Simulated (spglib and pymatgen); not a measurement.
```
CELL_PARAMETERS angstrom
      0.00000     4.18543     4.18543
      4.18543     0.00000     4.18543
      4.18543     4.18543     0.00000
ATOMIC_POSITIONS crystal
  K  0.25000 0.25000 0.25000
  K  0.75000 0.75000 0.75000
  Na 0.50000 0.50000 0.50000
  Cu 0.00000 0.00000 0.00000
  F  0.76953 0.23047 0.76953
  F  0.23047 0.76953 0.23047
  F  0.76953 0.23047 0.23047
  F  0.23047 0.76953 0.76953
  F  0.76953 0.76953 0.23047
  F  0.23047 0.23047 0.76953
```

Task: Compute the reciprocal basis b1, b2, b3 (a_i·b_j = 2π δ_ij).

Result: rows in 1/Å:
```
-0.7506   0.7506   0.7506
 0.7506  -0.7506   0.7506
 0.7506   0.7506  -0.7506
```

Zone volume 1.692 Å⁻³.

Task: Reduce the Γ-centred 5×5×5 Monkhorst–Pack mesh by symmetry and time reversal: how many points are left?

Result: 10 of 125.

Coordinates from mp-13797 of the Materials Project (computed, not measured). By spglib and pymatgen, symprec 0.01 Å.
